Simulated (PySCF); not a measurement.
Gas-phase reaction: AlH + Cl2 = AlHCl2

Energies from PySCF (xtb for GFN2), thermal terms from the rigid-rotor harmonic-oscillator model, ideal gas at 1 bar. † marks an energy on the PBE0/def2-TZVP geometry and frequencies; other levels use their own. MP2 and CCSD(T) freeze the core. 6-31G* has spherical d functions here. All species are closed-shell singlets. AlHCl2: computed as isolated molecules; such fragments, hydroxides, amides, oligomers or adducts are transient or little studied in the gas. MP2 isn't extrapolated to the basis-set limit; its ΔH°(298 K) is -657.0 kJ in def2-SVP and -640.6 kJ in def2-TZVPP. CCSD(T) isn't extrapolated to the basis-set limit; its ΔH°(298 K) is -618.5 kJ in def2-SVP and -606.0 kJ in def2-TZVPP. The harmonic model lacks anharmonicity and excited electronic states, which grow with temperature; levels with a mode under 35 cm⁻¹ are left out.

```
level                ΔE electronic, kJ  ΔH°(298 K), kJ  ΔS°(298 K), J/K  ΔG°(1400 K), kJ
-------------------  -----------------  --------------  ---------------  ---------------
BLYP/def2-TZVP†                   -571            -562             -122             -394
CCSD(T)/def2-TZVPP†               -615            -606             -122             -438
GFN2-xTB                          -677            -668             -121             -500
HF/6-31G*                         -641            -632             -123             -462
MP2/def2-SVP†                     -666            -657             -122             -489
MP2/def2-TZVPP†                   -649            -641             -122             -473
PBE/def2-SVP                      -613            -604             -123             -435
PBE0/def2-SVP†                    -639            -631             -122             -463
r2SCAN/def2-TZVP†                 -644            -635             -122             -467
ωB97M-V/def2-TZVP†                -612            -603             -122             -436
```
ΔH° is lowest at GFN2-xTB and highest at BLYP/def2-TZVP†. No reference value is set beside these.
